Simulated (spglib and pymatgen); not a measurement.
Cs2EuCl5: one structure

Space group Pnma (No. 62); a = 9.5788 Å, b = 7.6667 Å, c = 15.4154 Å, α = β = γ = 90.00°

| atom | site | symmetry | x | y | z |
|---|---|---|---|---|---|
| Cs | 4c | .m. | 0.1647 | 0.2500 | 0.5784 |
| Cs | 4c | .m. | 0.4710 | 0.2500 | 0.2901 |
| Eu | 4c | .m. | 0.1823 | 0.2500 | 0.9333 |
| Cl | 4c | .m. | 0.0270 | 0.2500 | 0.7911 |
| Cl | 8d | 1 | 0.1591 | 0.0111 | 0.3774 |
| Cl | 4c | .m. | 0.2952 | 0.2500 | 0.0927 |
| Cl | 4a | -1 | 0.0000 | 0.0000 | 0.0000 |

**Question.** Which reflections appear in the electron diffraction pattern down [1 -1 0]?

**Answer.** one of each Friedel pair, out to 0.36 1/Å (kinematic intensities, thin crystal, no double diffraction; above 0.5 % of the strongest):

```json
[
 {"hkl": "002", "g (1/Å)": "0.130", "d (Å)": "7.708", "I (%)": "16"},
 {"hkl": "111", "g (1/Å)": "0.179", "d (Å)": "5.580", "I (%)": "4.4"},
 {"hkl": "1 1 -1", "g (1/Å)": "0.179", "d (Å)": "5.580", "I (%)": "4.4"},
 {"hkl": "112", "g (1/Å)": "0.212", "d (Å)": "4.727", "I (%)": "2.0"},
 {"hkl": "1 1 -2", "g (1/Å)": "0.212", "d (Å)": "4.727", "I (%)": "2.0"},
 {"hkl": "113", "g (1/Å)": "0.256", "d (Å)": "3.899", "I (%)": "1.4"},
 {"hkl": "1 1 -3", "g (1/Å)": "0.256", "d (Å)": "3.899", "I (%)": "1.4"},
 {"hkl": "004", "g (1/Å)": "0.259", "d (Å)": "3.854", "I (%)": "5.5"},
 {"hkl": "114", "g (1/Å)": "0.309", "d (Å)": "3.240", "I (%)": "4.8"},
 {"hkl": "1 1 -4", "g (1/Å)": "0.309", "d (Å)": "3.240", "I (%)": "4.8"},
 {"hkl": "220", "g (1/Å)": "0.334", "d (Å)": "2.993", "I (%)": "1.0"},
 {"hkl": "221", "g (1/Å)": "0.340", "d (Å)": "2.938", "I (%)": "64"},
 {"hkl": "2 2 -1", "g (1/Å)": "0.340", "d (Å)": "2.938", "I (%)": "64"},
 {"hkl": "222", "g (1/Å)": "0.358", "d (Å)": "2.790", "I (%)": "100"},
 {"hkl": "2 2 -2", "g (1/Å)": "0.358", "d (Å)": "2.790", "I (%)": "100"}
]
```

Structure: Materials Project mp-1214346, relaxed with DFT. (spglib and pymatgen; tolerance 0.01 Å.)
